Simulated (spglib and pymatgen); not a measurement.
**Y₅Ni₂Bi: a form to analyse**

A powder of Y5Ni2Bi is tetragonal.

Simulated powder pattern, Cu Kα, λ = 1.54184 Å (kinematic, ideal powder, no thermal factors, no anomalous dispersion; the 18 strongest lines at most, above 1 %, up to 2θ = 90°):

```tsv
2θ (°)	I/Imax (%)
16.25	16
20.85	33
23.06	12
30.90	60
32.57	95
32.84	26
35.11	61
36.85	100
42.21	19
42.43	13
45.72	11
53.10	18
53.71	14
54.67	18
57.43	26
66.91	31
67.76	15
68.70	14
```

Task: What lattice and cell parameters give these lines?

Result: Centring I, a = 7.713 Å, b = 7.713 Å, c = 13.653 Å, α = 90.00°, β = 90.00°, γ = 90.00°. Lines: 16.25° (110), 20.85° (112), 23.06° (200), 30.90° (114), 32.57° (213), 32.84° (220), 35.11° (204), 36.85° (310), 42.21° (215), 42.43° (224), 45.72° (314), 53.10° (420), 53.71° (008), 54.67° (404), 57.43° (334), 66.91° (318), 67.76° (514), 68.70° (523). The structure behind the pattern has space group I4/mcm (No. 140); the lines alone need not fix it.

Coordinates from mp-1189582 of the Materials Project (computed, not measured). By spglib and pymatgen, symprec 0.01 Å.
